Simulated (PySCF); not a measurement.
Gas-phase reaction: 3 SiOCl2 + 4 H2O ⇌ SiH2Cl + 5 Cl + Si2O(OH)6

Computed with PySCF (xtb for GFN2) and rigid-rotor harmonic-oscillator thermochemistry at 1 bar. † marks an energy on the PBE0/def2-TZVP geometry and frequencies; other levels use their own. Open shells (unrestricted): SiH2Cl (multiplicity 2), Cl (multiplicity 2); the rest are closed-shell singlets. GFN2 has no spin-polarisation term. Spin-orbit splitting is ignored; it lowers the true energy and changes the entropy of Cl. SiOCl2, SiH2Cl, Si2O(OH)6: computed as isolated molecules; such fragments, hydroxides, amides, oligomers or adducts are transient or little studied in the gas.

GFN2-xTB gives ΔH°(298 K) = 751 kJ.

### Question
What do PBE/def2-SVP, r2SCAN/def2-TZVP†, ωB97X-V/def2-TZVP† give?

### Answer
PBE/def2-SVP: 545 kJ; r2SCAN/def2-TZVP†: 506 kJ; ωB97X-V/def2-TZVP†: 465 kJ. For scale, ΔH°(298 K) is 751 kJ at this level, 502 kJ at ωB97M-V/def2-TZVP†, and runs from -139 to 751 kJ over the 18 levels computed († marks an energy on the PBE0/def2-TZVP geometry).
